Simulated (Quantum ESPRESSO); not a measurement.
**LiTbSe2: which magnetic order is lowest**

A self-consistent run ends on one state, which hangs on the start. Several orders of LiTbSe2 are started in Quantum ESPRESSO and their energies compared.

Calculated with Quantum ESPRESSO 7.5; PBE with U = 3.6 eV on Tb f (atomic projectors); plane waves with SSSP 1.3 efficiency PBE potentials, no spin-orbit coupling.

## Step 1: The structure

It takes space group R-3m (No. 166, trigonal). Conventional cell: a = 4.071 Å, b = 4.071 Å, c = 19.405 Å, α = 90.00°, β = 90.00°, γ = 120.00°. Li has 6 Se at 2.84 Å nearest. Nearest to Tb lie 6 Se at 2.87 Å. Nearest to Se lie 3 Li at 2.84 Å and 3 Tb at 2.87 Å. Farther neighbours and most contacts between anions are not listed.

Coordinates:

```cif
data_structure
_symmetry_space_group_name_H-M 'P 1'
_symmetry_Int_Tables_number 1
_cell_length_a 6.8823
_cell_length_b 6.8823
_cell_length_c 6.8823
_cell_angle_alpha 34.409
_cell_angle_beta 34.409
_cell_angle_gamma 34.409
_cell_volume 92.86
loop_
_atom_site_label
_atom_site_type_symbol
_atom_site_fract_x
_atom_site_fract_y
_atom_site_fract_z
_atom_site_occupancy
Li1 Li 0.50000 0.50000 0.50000 1
Tb2 Tb 0.00000 0.00000 0.00000 1
Se3 Se 0.24891 0.24891 0.24891 1
Se4 Se 0.75109 0.75109 0.75109 1
```

The cell comes from Materials Project 2023-11-01, a database of computed structures, and need not be the stable phase.

## Step 2: Start 1: ferro +

The signs are those of the starting moments on the seeded atoms, the atoms that are given a moment.

pw.in

```
&CONTROL
  calculation = 'scf'
  prefix = 'pwscf'
  outdir = './tmp'
  pseudo_dir = './pseudo'
  disk_io = 'nowf'
/
&SYSTEM
  ibrav = 0
  celldm(1) = 8
  nat = 4
  ntyp = 3
  ecutwfc = 50
  ecutrho = 400
  nbnd = 28
  occupations = 'smearing'
  smearing = 'fd'
  degauss = 0.00734986
  nspin = 2
  starting_magnetization(1) = 0
  starting_magnetization(2) = 0.3158
  starting_magnetization(3) = 0
/
&ELECTRONS
  conv_thr = 8d-09
  electron_maxstep = 150
  mixing_beta = 0.3
/
ATOMIC_SPECIES
Li      6.9400 li_pbe_v1.4.uspp.F.UPF
Tb    158.9254 Tb.paw.z_19.atompaw.wentzcovitch.v1.2.upf
Se     78.9710 Se_pbe_v1.uspp.F.UPF
CELL_PARAMETERS alat
   0.4808589993951    0.2776240727550    1.5279399702800
  -0.4808589993951    0.2776240727550    1.5279399702800
   0.0000000000000   -0.5552481454863    1.5279399702800
ATOMIC_POSITIONS crystal
Li      0.5000000000    0.5000000000    0.5000000000
Tb      0.0000000000    0.0000000000    0.0000000000
Se      0.2489085200    0.2489085200    0.2489085200
Se      0.7510914800    0.7510914800    0.7510914800
K_POINTS automatic
6 6 6 0 0 0
HUBBARD {atomic}
U Tb-4f 3.6000
```

Command:

```bash
$ OMP_NUM_THREADS=1 mpirun -n 4 pw.x -nk 4 -in pw.in > pw.out
```

Output:

```text
Program PWSCF v.7.5 starts

     file Tb.paw.z_19.atompaw.wentzcovitch.v1.2.upf: wavefunction(s)  6S 0P 5D 0D 4F 0F renormalized
     Message from routine setup:
     using ibrav=0 with symmetry is DISCOURAGED, use correct ibrav instead

     K-points division:     npool     =       4
     Subspace diagonalization in iterative solution of the eigenvalue problem:

     G-vector sticks info
     --------------------
     sticks:   dense  smooth     PW     G-vecs:    dense   smooth      PW
     Sum        3047    1527    475                84725    29929    5161

     Using Slab Decomposition

     bravais-lattice index     =            0
     lattice parameter (alat)  =       8.0000  a.u.
     unit-cell volume          =     626.6173 (a.u.)^3
     number of atoms/cell      =            4
     number of atomic types    =            3
     number of electrons       =        34.00
     number of Kohn-Sham states=           28
     kinetic-energy cutoff     =      50.0000  Ry
     charge density cutoff     =     400.0000  Ry
     scf convergence threshold =      8.0E-09
     mixing beta               =       0.3000
     number of iterations used =            8  plain     mixing
     Exchange-correlation= SLA  PW   PBE  PBE
                           (   1   4   3   4   0   0   0)
     Hubbard projectors: atomic
     Hubbard parameters of DFT+U (Dudarev formulation) in eV:
     U(Tb-4f) =  3.6000

     Internal variables: lda_plus_u =T, lda_plus_u_kind = 0

     Internal variables: orbital_resolved =F, hub_pot_fix =F, apply_U = F

     celldm(1)=   8.000000  celldm(2)=   0.000000  celldm(3)=   0.000000
     celldm(4)=   0.000000  celldm(5)=   0.000000  celldm(6)=   0.000000

     crystal axes: (cart. coord. in units of alat)
               a(1) = (   0.480859   0.277624   1.527940 )
               a(2) = (  -0.480859   0.277624   1.527940 )
               a(3) = (   0.000000  -0.555248   1.527940 )

     reciprocal axes: (cart. coord. in units 2 pi/alat)
               b(1) = (  1.039806  0.600332  0.218159 )
               b(2) = ( -1.039806  0.600332  0.218159 )
               b(3) = ( -0.000000 -1.200664  0.218159 )

     PseudoPot. # 1 for Li read from file:
     li_pbe_v1.4.uspp.F.UPF
     Pseudo is Ultrasoft, Zval =  3.0
     Generated by new atomic code, or converted to UPF format
     Using radial grid of  751 points,  5 beta functions with:
                l(1) =   0
                l(2) =   0
                l(3) =   0
                l(4) =   1
                l(5) =   1
     Q(r) pseudized with 10 coefficients,  rinner =    1.150   1.150   1.150

     PseudoPot. # 2 for Tb read from file:
     Tb.paw.z_19.atompaw.wentzcovitch.v1.2.upf
     Pseudo is Projector augmented-wave + core cor, Zval = 19.0
     Generated using ATOMPAW code
     Shape of augmentation charge: BESSEL
     Using radial grid of 1111 points,  8 beta functions with:
                l(1) =   0
                l(2) =   0
                l(3) =   1
                l(4) =   1
                l(5) =   2
                l(6) =   2
                l(7) =   3
                l(8) =   3
     Q(r) pseudized with 0 coefficients

     PseudoPot. # 3 for Se read from file:
     Se_pbe_v1.uspp.F.UPF
     Pseudo is Ultrasoft + core correction, Zval =  6.0
     Generated by new atomic code, or converted to UPF format
     Using radial grid of  877 points,  6 beta functions with:
                l(1) =   0
                l(2) =   0
                l(3) =   1
                l(4) =   1
                l(5) =   2
                l(6) =   2
     Q(r) pseudized with  8 coefficients,  rinner =    1.300   1.300   1.300
                                                       1.300   1.300

     atomic species   valence    mass     pseudopotential
     Li                3.00     6.94000     Li( 1.00)
     Tb               19.00   158.92540     Tb( 1.00)
     Se                6.00    78.97100     Se( 1.00)

     Starting magnetic structure
     atomic species   magnetization
     Li              0.000
     Tb              0.316
     Se              0.000

     12 Sym. Ops., with inversion, found

   Cartesian axes

     site n.     atom                  positions (alat units)
         1        Li     tau(   1) = (   0.0000000   0.0000000   2.2919100  )
         2        Tb     tau(   2) = (   0.0000000   0.0000000   0.0000000  )
         3        Se     tau(   3) = (  -0.0000000   0.0000000   1.1409518  )
         4        Se     tau(   4) = (  -0.0000000   0.0000000   3.4428681  )

     number of k points=    32  Fermi-Dirac smearing, width (Ry)=  0.0073
                       cart. coord. in units 2pi/alat
        k(    1) = (   0.0000000   0.0000000   0.0000000), wk =   0.0046296
        k(    2) = (  -0.0000000  -0.2001107   0.0363598), wk =   0.0277778
        k(    3) = (  -0.0000000  -0.4002215   0.0727196), wk =   0.0277778
        k(    4) = (   0.0000000   0.6003322  -0.1090793), wk =   0.0138889
        k(    5) = (  -0.1733010  -0.1000554   0.0727196), wk =   0.0277778
        [... 27 further k-points ...]

     Dense  grid:    84725 G-vectors     FFT dimensions: (  90,  90,  90)

     Smooth grid:    29929 G-vectors     FFT dimensions: (  60,  60,  60)

     Generating pointlists ...
     new r_m :   0.2768 (alat units)  2.2147 (a.u.) for type    1
     new r_m :   0.2792 (alat units)  2.2334 (a.u.) for type    2
     new r_m :   0.2768 (alat units)  2.2147 (a.u.) for type    3

     Initial potential from superposition of free atoms

     starting charge      33.5447, renormalised to      34.0000

     STARTING HUBBARD OCCUPATIONS:

     =================== HUBBARD OCCUPATIONS ===================
     ------------------------ ATOM    2 ------------------------
     Tr[ns(  2)] (up, down, total) =   7.00000  1.00000  8.00000
     Atomic magnetic moment for atom   2 =   6.00000
     [... lines left out ...]
     Number of occupied Hubbard levels =    8.0000

     Atomic wfc used for Hubbard projectors are NOT orthogonalized

     Starting wfcs are   45 randomized atomic wfcs
     Checking if some PAW data can be deallocated...

     Self-consistent Calculation

     iteration #  1     ecut=    50.00 Ry     beta= 0.30
     Davidson diagonalization with overlap
     ethr =  1.00E-02,  avg # of iterations =  3.8

     =================== HUBBARD OCCUPATIONS ===================
     ------------------------ ATOM    2 ------------------------
     Tr[ns(  2)] (up, down, total) =   7.00425  0.04657  7.05082
     Atomic magnetic moment for atom   2 =   6.95768
     [... lines left out ...]
     Number of occupied Hubbard levels =    7.0508

     total energy              =    -830.04310016 Ry
     estimated scf accuracy    <       2.05897284 Ry

     total magnetization       =     7.64 Bohr mag/cell
     absolute magnetization    =     7.73 Bohr mag/cell

     iteration #  2     ecut=    50.00 Ry     beta= 0.30
     Davidson diagonalization with overlap
     ethr =  6.06E-03,  avg # of iterations =  2.1

     total energy              =    -828.17739104 Ry
     estimated scf accuracy    <      30.22082396 Ry

     total magnetization       =     1.00 Bohr mag/cell
     absolute magnetization    =     1.00 Bohr mag/cell

     iteration #  3     ecut=    50.00 Ry     beta= 0.30
     Davidson diagonalization with overlap
     ethr =  6.06E-03,  avg # of iterations =  2.0

     total energy              =    -830.82093701 Ry
     estimated scf accuracy    <       1.31984803 Ry

     total magnetization       =     7.62 Bohr mag/cell
     absolute magnetization    =     7.74 Bohr mag/cell

     [... further iterations left out ...]

     iteration # 70     ecut=    50.00 Ry     beta= 0.30
     Davidson diagonalization with overlap
     ethr =  3.53E-11,  avg # of iterations =  1.5

     total energy              =    -830.83268233 Ry
     estimated scf accuracy    <       0.00000002 Ry

     total magnetization       =     6.01 Bohr mag/cell
     absolute magnetization    =     6.06 Bohr mag/cell

     iteration # 71     ecut=    50.00 Ry     beta= 0.30
     Davidson diagonalization with overlap
     ethr =  3.53E-11,  avg # of iterations =  2.0

     total energy              =    -830.83268234 Ry
     estimated scf accuracy    <       0.00000001 Ry

     total magnetization       =     6.01 Bohr mag/cell
     absolute magnetization    =     6.06 Bohr mag/cell

     iteration # 72     ecut=    50.00 Ry     beta= 0.30
     Davidson diagonalization with overlap
     ethr =  3.53E-11,  avg # of iterations =  1.8

     total energy              =    -830.83268233 Ry
     estimated scf accuracy    <       0.00000001 Ry

     total magnetization       =     6.01 Bohr mag/cell
     absolute magnetization    =     6.06 Bohr mag/cell

     iteration # 73     ecut=    50.00 Ry     beta= 0.30
     Davidson diagonalization with overlap
     ethr =  3.41E-11,  avg # of iterations =  2.1

     Magnetic moment per site  (integrated on atomic sphere of radius R)
     atom   1 (R=0.277)  charge=  2.3627  magn= -0.0028
     atom   2 (R=0.279)  charge= 16.3128  magn=  5.9689
     atom   3 (R=0.277)  charge=  4.6936  magn= -0.0084
     atom   4 (R=0.277)  charge=  4.6936  magn= -0.0084

     End of self-consistent calculation

     =================== HUBBARD OCCUPATIONS ===================
     ------------------------ ATOM    2 ------------------------
     Tr[ns(  2)] (up, down, total) =   7.01488  1.10170  8.11658
     Atomic magnetic moment for atom   2 =   5.91317
     [... lines left out ...]
     Number of occupied Hubbard levels =    8.1166

     [... lines left out ...]
     the Fermi energy is     8.2672 ev

!    total energy              =    -830.83268235 Ry
     estimated scf accuracy    <          5.0E-09 Ry
     smearing contrib. (-TS)   =      -0.02027396 Ry
     internal energy E=F+TS    =    -830.81240839 Ry

     The total energy is F=E-TS. E is the sum of the following terms:
     one-electron contribution =    -199.44436825 Ry
     hartree contribution      =     113.84144367 Ry
     xc contribution           =     -88.79681934 Ry
     ewald contribution        =    -182.73980080 Ry
     Hubbard energy            =       0.12073768 Ry
     one-center paw contrib.   =    -473.79360137 Ry

     total magnetization       =     6.01 Bohr mag/cell
     absolute magnetization    =     6.06 Bohr mag/cell

     convergence has been achieved in  73 iterations

=------------------------------------------------------------------------------=
   JOB DONE.
=------------------------------------------------------------------------------=
```

It took 5.8 min on 4 MPI ranks of Intel Xeon 6975P-C (Granite Rapids), shared host; peak memory 1.6 GiB.

Spin moment in the atom's sphere by atom:

| atom | spin moment in the atom's sphere (μB) |
| --- | --- |
| Li1 | 0.00 |
| Tb2 | 5.97 |
| Se3 | -0.01 |
| Se4 | -0.01 |

Numbers from this step:

| Property | Result |
| --- | --- |
| smearing term TS | 0.2758 eV |
| magnetization | 6.008 μB |
| absolute magnetization | 6.065 μB |
| final state | ferromagnetic |

[end of part 1 of 2]

[Logs and program files are shortened in this print: banners, set-up blocks, solver, clock and traceback lines can be left out without a mark of their own.]

[Logs are printed without paths, hosts, clocks, repeated set-up lines and the standing remarks that a program may print on its own settings, such as how far it seeks lower states.]

[Hosts, paths, dates, database ids (printed as entryN), source tags and the programs' standing remarks are cut or masked in the printed files.]

[Where a cell is said to come from a database of computed structures, the database is the Materials Project.]
